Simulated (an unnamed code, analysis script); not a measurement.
**EuCd2P2: spin spirals and exchange**

Aim: the energy of EuCd2P2 as its moments wind into spirals of wavevector q.

Method: PBEsol with U = 6 eV on Eu f (ortho-atomic projectors), PAW set soft_1 (files made for PBE), in the unnamed code.

The experiments to compare with:

“Optical properties and carrier localization in the layered phosphide EuCd2P2” (2022, arxiv:2209.10606) quotes from earlier work for EuCd2P2, trigonal layered P-3m1 (single crystal): ordering temperature (Neel temperature) about 11.5 K [literature value quoted in introduction].

Most raw output is cut from this account.

**1. The starting structure**

Symmetry: P-3m1, No. 164, trigonal system. The conventional cell has a = 4.340 Å, b = 4.340 Å, c = 7.133 Å, α = 90.00°, β = 90.00°, γ = 120.00°. Eu has 6 P at 3.06 Å nearest. Nearest to Cd lie 4 P at 2.64 to 2.79 Å. Nearest to P lie 4 Cd at 2.64 to 2.79 Å and 3 Eu at 3.06 Å. Farther neighbours are not listed.

The cell comes from the Materials Project, a database of computed structures, and the real compound, where it exists, may take another one.

**2. Starting state**

A collinear run comes first: it shows whether moments survive, and how large they are.

input.yaml

```yaml
crystal:
  lattice:
    - [4.3397285508, 0.0, 0.0]
    - [-2.1698642754, 3.7583151705, 0.0]
    - [0.0, 0.0, 7.13261692]
  atoms:
    - { symbol: Eu, position: [0.0, 0.0, 0.0], spin: 7.0 }
    - { symbol: Cd, position: [0.66666667, 0.33333333, 0.36159118] }
    - { symbol: Cd, position: [0.33333333, 0.66666667, 0.63840882] }
    - { symbol: P, position: [0.66666667, 0.33333333, 0.75297234] }
    - { symbol: P, position: [0.33333333, 0.66666667, 0.24702766] }
magnetization:
  spin_polarized: true
kpoints:
  mp_grid: { grid: [8, 8, 4] }
hamiltonian:
  xc: pbesol
  hubbard:
    projectors: ortho-atomic
    sites: [{ species: Eu, l: f, u_eff: 6.0 }]
  pseudopotentials: { kind: paw, paw: { folder: soft_1 }, xc_functional: pbe }
scf:
  occupations: { method: fermi_dirac, width: 0.05 }
  max_iter: 120
  convergence: { dr2_threshold: 1.0e-08 }
output:
  write_density: true
  write_potential: true
  elf: true
  volumetric_format: npy
```

Command:

```sh
$ dft run input.yaml --threads 2 --pin off --max-ram 5632MiB --backend cpu --events-out ev --progress --plain --runs-dir out
```

Wall time 52 s (2 threads of Arm Neoverse N1, shared host); peak memory 0.59 GiB; 98 s of CPU time.

Spin moment in the atom's sphere by atom:

```tsv
atom	spin moment in the atom's sphere (μB)
Eu1	6.88
Cd2	0.00
Cd3	0.00
P4	-0.03
P5	-0.03
```

Tables count atoms from 1; parts of the log count from 0.

The run ends ferromagnetic, with a net moment of 7 μB a cell. With one Eu atom carrying the moment, parallel order of its images is forced by the cell, not found.

Spin density in the ac plane at fractional y = 0.333, with atoms of Cd and P within 0.2 Å of it.

Ten even steps from '_' (-1.30 × 1e-2 e/Å³) to '@' (3.05 × 1e-2 e/Å³), each cell a mean:
```
**%%@@%%**++==----------====
++**##**++====--::::::----==
==++++++====--::..__..::----
==========----..______..::--
------------::..........::::
----------::::..::::::..::::
::------::::::..::::::..::::
::::::::::::::::::::::::::::
::::::::::::::::::::::::::::
::::::::::::::::::::::::::::
::::::::::::::::------::::::
::::::::::::::----------::::
::::::::::::::::::::::::::::
::::::::::::::::::::::::::::
::::::::::::::::::::::::::::
::::::::::::::::::--::::::::
::--------::::::::::::::::::
--------------::::::::::----
--======--------------------
====++++====----------------
++******++====------------==
**##%%%%**++==----------====
**%%@@@@##++==----------==++
```
Columns run along a (4.3 Å), rows up along c (7.1 Å). Atoms in or near the plane, at fractional coordinates: Cd at (0.67, 0.36), P at (0.67, 0.75).

Valence density in the ac plane at fractional y = 0.333, with atoms of Cd and P within 0.2 Å of it. It is the smooth field of the valence electrons, not physical close to the nuclei.

Ten steps, logarithmic in the rise over the least value, from '_' (0 e/Å³) to '@' (23 e/Å³), each cell a mean:
```
____..______________________
______________..........____
____________....::::::::..__
__________....::::::::::....
__________..::::::..::::::..
__________..::::::__..::::..
..________..::::::..::::::..
____....__....::::::::::....
____..______....::::::....__
______________..........____
______________..........____
______________..------::..__
____________..==**##**==::__
__________..::**%%@@%%**--..
__________..::**%%@@@@##==..
..__........::++%%@@%%**--..
..............--++**++==::..
..........__....::--::....__
__......__________..________
____..______________________
____..______________________
____....____________________
__......____________________
```
Columns run along a (4.3 Å), rows up along c (7.1 Å). Atoms in or near the plane, at fractional coordinates: Cd at (0.67, 0.36), P at (0.67, 0.75).

ELF in the ac plane at fractional y = 0.333, with atoms of Cd and P within 0.2 Å of it. It is the smooth field of the valence electrons, not physical close to the nuclei.

Values, 23 rows by 14 columns, each cell a mean:
```
0.08 0.14 0.19 0.15 0.09 0.07 0.14 0.39 0.56 0.64 0.60 0.44 0.20 0.09
0.08 0.09 0.11 0.09 0.07 0.13 0.35 0.66 0.78 0.82 0.80 0.71 0.45 0.19
0.14 0.07 0.05 0.06 0.10 0.32 0.63 0.82 0.86 0.86 0.86 0.84 0.70 0.43
0.29 0.13 0.08 0.10 0.22 0.54 0.77 0.84 0.75 0.62 0.70 0.83 0.80 0.64
0.41 0.21 0.14 0.17 0.34 0.65 0.81 0.75 0.36 0.08 0.22 0.67 0.82 0.72
0.41 0.23 0.17 0.20 0.34 0.63 0.79 0.67 0.19 0.01 0.08 0.55 0.80 0.71
0.33 0.20 0.18 0.19 0.28 0.55 0.76 0.73 0.39 0.12 0.26 0.66 0.79 0.65
0.25 0.18 0.18 0.18 0.22 0.42 0.66 0.77 0.74 0.67 0.71 0.78 0.72 0.51
0.20 0.18 0.19 0.18 0.19 0.32 0.52 0.69 0.75 0.76 0.75 0.71 0.59 0.38
0.17 0.16 0.17 0.17 0.16 0.22 0.32 0.43 0.47 0.48 0.48 0.44 0.36 0.25
0.14 0.14 0.14 0.14 0.14 0.16 0.19 0.20 0.20 0.20 0.20 0.20 0.20 0.17
0.13 0.13 0.13 0.13 0.13 0.14 0.16 0.19 0.23 0.26 0.25 0.20 0.16 0.15
0.17 0.18 0.19 0.18 0.17 0.16 0.19 0.30 0.39 0.47 0.42 0.32 0.22 0.16
0.21 0.27 0.31 0.29 0.24 0.19 0.23 0.37 0.60 0.81 0.68 0.42 0.27 0.18
0.29 0.41 0.47 0.44 0.34 0.21 0.24 0.40 0.70 0.93 0.81 0.47 0.28 0.19
0.38 0.53 0.58 0.56 0.44 0.25 0.22 0.35 0.54 0.73 0.62 0.39 0.24 0.20
0.49 0.62 0.65 0.64 0.54 0.33 0.20 0.26 0.34 0.39 0.36 0.28 0.20 0.26
0.53 0.62 0.65 0.63 0.56 0.39 0.24 0.20 0.25 0.28 0.26 0.21 0.21 0.32
0.43 0.49 0.50 0.49 0.46 0.36 0.26 0.19 0.19 0.20 0.19 0.19 0.22 0.31
0.24 0.26 0.27 0.26 0.25 0.22 0.18 0.15 0.15 0.15 0.15 0.14 0.16 0.20
0.11 0.13 0.14 0.13 0.11 0.10 0.09 0.09 0.09 0.09 0.09 0.09 0.09 0.09
0.08 0.13 0.16 0.14 0.09 0.06 0.05 0.07 0.09 0.10 0.10 0.07 0.05 0.05
0.09 0.17 0.21 0.18 0.10 0.05 0.06 0.13 0.21 0.26 0.23 0.15 0.07 0.05
```
Columns run along a (4.3 Å), rows up along c (7.1 Å). Atoms in or near the plane, at fractional coordinates: Cd at (0.67, 0.36), P at (0.67, 0.75).

Each spiral starts from these moments, tilted 90° from the rotation axis z (a flat spiral), and is free to relax. Spin–orbit coupling is switched off, so the energy does not depend on how the axis lies in the crystal. The folder named start holds the saved collinear state, from which each run begins.

The runs on spinors take the mesh 12×12×4.

**3. q = (0, 0, 0)**

The reference is the same input at q = 0, so that basis and exchange-correlation form match those at other q. Every q is chosen so that q/2 is a mesh vector: every spiral then samples the k-points of q = 0, and much mesh noise cancels.

input.yaml, the sections that differ from step 2:

```yaml
crystal:
  lattice:
    - [4.3397285508, 0.0, 0.0]
    - [-2.1698642754, 3.7583151705, 0.0]
    - [0.0, 0.0, 7.13261692]
  atoms:
    - { symbol: Eu, position: [0.0, 0.0, 0.0], spin: 6.88, spin_axis: [1.0, 0.0, 0.0] }
    - { symbol: Cd, position: [0.66666667, 0.33333333, 0.36159118] }
    - { symbol: Cd, position: [0.33333333, 0.66666667, 0.63840882] }
    - { symbol: P, position: [0.66666667, 0.33333333, 0.75297234] }
    - { symbol: P, position: [0.33333333, 0.66666667, 0.24702766] }
kpoints:
  mp_grid: { grid: [12, 12, 4] }
basis:
  ecutwfc: 420.0
magnetization:
  noncollinear: true
  spin_spiral: { q: [0.0, 0.0, 0.0] }
checkpoint:
  read: start
# hamiltonian, scf: as in step 2
# output: removed
```

Command:

```sh
$ dft run input.yaml --threads 4 --pin off --max-ram 11264MiB --backend cpu --events-out ev --progress --plain --runs-dir out
```

Wall time 9.7 min (4 threads); peak memory 9.9 GiB; 39 min of CPU time.

The largest moment is 6.88 μB, against 6.88 μB in the collinear run.

**4. q = (0, 0, 0.5)**

Only q changes. The cell stays that of the crystal, since the generalised Bloch theorem carries the rotation from cell to cell.

input.yaml, as its differences from that of step 3:

```diff
@@ -27,3 +27,3 @@
   noncollinear: true
-  spin_spiral: { q: [0.0, 0.0, 0.0] }
+  spin_spiral: { q: [0.0, 0.0, 0.5] }
 checkpoint:
```

Wall time 14 min (4 threads); peak memory 10 GiB; 54 min of CPU time.

The energy of the cell lies 0.098 meV above that at q = 0, and the largest moment is 6.88 μB against 6.88 μB.

**5. q = (0.167, 0, 0)**

input.yaml, as its differences from that of step 4:

```diff
@@ -27,3 +27,3 @@
   noncollinear: true
-  spin_spiral: { q: [0.0, 0.0, 0.5] }
+  spin_spiral: { q: [0.16666667, 0.0, 0.0] }
 checkpoint:
```

The job ended after 13 min (4 threads; peak memory 10 GiB; 51 min of CPU time).

The energy of the cell lies 0.835 meV above that at q = 0, and the largest moment is 6.88 μB against 6.88 μB.

**6. q = (0.333, 0, 0.5)**

input.yaml, as its differences from that of step 5:

```diff
@@ -27,3 +27,3 @@
   noncollinear: true
-  spin_spiral: { q: [0.16666667, 0.0, 0.0] }
+  spin_spiral: { q: [0.33333333, 0.0, 0.5] }
 checkpoint:
```

Wall time 14 min (4 threads); peak memory 10 GiB.

The energy of the cell lies 2.74 meV above that at q = 0, and the largest moment is 6.88 μB against 6.88 μB.

**7. q = (0.5, 0, 0.5)**

input.yaml, as its differences from that of step 6:

```diff
@@ -27,3 +27,3 @@
   noncollinear: true
-  spin_spiral: { q: [0.33333333, 0.0, 0.5] }
+  spin_spiral: { q: [0.5, 0.0, 0.5] }
 checkpoint:
```

Run time: 16 min. Hardware: 4 threads; peak memory 10 GiB.

The energy of the cell lies 3.42 meV above that at q = 0, and the largest moment is 6.88 μB against 6.88 μB.

5 more runs differ from these in the same keys alone and are tabled below.

**8. Side runs that gave no result**

| changed | outcome |
| --- | --- |
| none (memory cap of the command) | refused or stopped by the program |

**9. The spirals together**

```tsv
q (reciprocal lattice)	path length (1/Å)	E(q) − E(0) (meV a magnetic atom)	|m| Eu no. 1 (μB)
(0, 0, 0)	0.000	0.00	6.88
(0.167, 0, 0)	0.279	0.84	6.88
(0.333, 0, 0)	0.557	2.43	6.88
(0.5, 0, 0)	0.836	3.24	6.88
(0.333, 0.333, 0)	1.319	4.17	6.88
(0.167, 0.167, 0)	1.801	2.08	6.88
(0, 0, 0)	2.284	0.00	6.88
(0, 0, 0.5)	2.724	0.10	6.88
(0.167, 0, 0.5)	3.003	1.08	6.88
(0.333, 0, 0.5)	3.281	2.74	6.88
(0.5, 0, 0.5)	3.560	3.42	6.88
```

With one magnetic atom a cell, ħω(q) = 4 [E(q) − E(0)] / (M sin²θ) gives frozen-magnon energies, M being the cell's moment at q = 0.

4 [E(q) - E(0)] / (M sin^2 theta), M the cell's moment at q = 0. Magnon branches along the path, in meV:

```tsv
point	branch 1
Γ	0.0
M	1.9
K	2.4
Γ	0.0
A	0.1
L	2.0
```

**10. Fit by Heisenberg shells**

For rigid moments E(q) is a sum of cosines over neighbour shells, so a fit gives the couplings, and from them an ordering temperature.

E = −Σ J e·e over ordered pairs (each pair twice, J > 0 for parallel moments) is fitted to 9 points (copies by symmetry counted).

The fitted shells:

```tsv
pair	distance (Å)	neighbours a magnetic atom	J (meV)
Eu-Eu	4.34	6	0.444
Eu-Eu	7.133	2	0.0605
Eu-Eu	7.517	6	-0.0363
Eu-Eu	8.349	12	-0.0039
Eu-Eu	8.68	6	0.0264
```

This step gave:

- r.m.s. miss of the fit: 0.04062 meV
- ordering temperature, mean field: 20.72 K
- wavevector of the mean-field order: 0, 0, 0 reciprocal lattice

Spin-wave stiffness from the fitted shells (meV Å²):

```
6.99 0.00 0.00
0.00 6.99 0.00
0.00 0.00 1.08
```

Classical unit spins, 512 spins, heat-bath sweeps. Value against temperature:

```tsv
temperature (K)	heat capacity (kB a spin)	order along the typed pattern	net moment
2.49	1.06	0.909	0.909
3.33	0.978	0.882	0.882
4.16	1.05	0.845	0.845
5.00	1.04	0.815	0.815
5.84	1.14	0.768	0.768
6.68	1.15	0.733	0.733
7.52	1.19	0.699	0.699
8.35	1.30	0.625	0.625
9.19	1.43	0.596	0.596
10.03	1.39	0.535	0.535
10.87	1.45	0.463	0.463
11.71	1.63	0.392	0.392
12.55	1.64	0.332	0.332
13.38	1.69	0.260	0.260
14.22	1.49	0.215	0.215
15.06	1.26	0.177	0.177
15.90	1.07	0.144	0.144
16.74	0.894	0.131	0.131
17.57	0.713	0.114	0.114
18.41	0.699	0.107	0.107
19.25	0.590	0.0973	0.0973
20.09	0.494	0.0953	0.0953
20.93	0.472	0.0886	0.0886
21.77	0.409	0.0851	0.0851
```

**11. Summary of results**

```json
{"highest frozen magnon on the path": "2.38 meV", "lowest point of the path": "q = 0", "highest point": "4.17 meV a magnetic atom", "J of the nearest shell": "0.444 meV", "mean-field temperature": "20.7 K", "Monte Carlo, heat-capacity peak": "12.7 K"}
```

What this shows: No spiral that was run lies below the ferromagnetic state at q = 0, and winding the moments costs up to 4.17 meV a magnetic atom. The moments change by at most 1 % from their size at q = 0, so they are well localised. The fit misses by 0.97 % of the energy range, so the shells describe the path well, though few points can't fix distant couplings. Classical Monte Carlo puts the peak at 0.61 of the mean-field value; the small cell shifts the peak somewhat. The model orders ferromagnetically, while the measured transition is not named as a ferromagnet's, so the order itself may be missed. The temperatures are those of classical unit spins, and mean field runs high. For localised spins S a factor (S + 1)/S is a common correction upwards. The 10 spiral runs took 2.3 h of wall time, added up. On f shells a spiral can end in a higher orbital state at some q, which shows as jumps in E(q).

Calculation against experiment:

| quantity | measured | PBEsol with U = 6 eV on Eu f (ortho-atomic projectors), PAW set soft_1 (files made for PBE), Monte Carlo on the fit |
| --- | --- | --- |
| ordering temperature (K) | 11.5 | 12.7 (+10.7 %) |

Measured values from arxiv:2209.10606 (2022).

Verdict: The ordering temperature is off by +10.7 %: fair agreement. No cell relaxation is part of this session.

[Logs and program files are shortened in this print: banners, set-up blocks, solver, clock and traceback lines can be left out without a mark of their own.]

[Logs are printed without paths, hosts, clocks, repeated set-up lines and the standing remarks that a program may print on its own settings, such as how far it seeks lower states.]

[Hosts, paths, dates, database ids (printed as entryN), source tags and the programs' standing remarks are cut or masked in the printed files.]
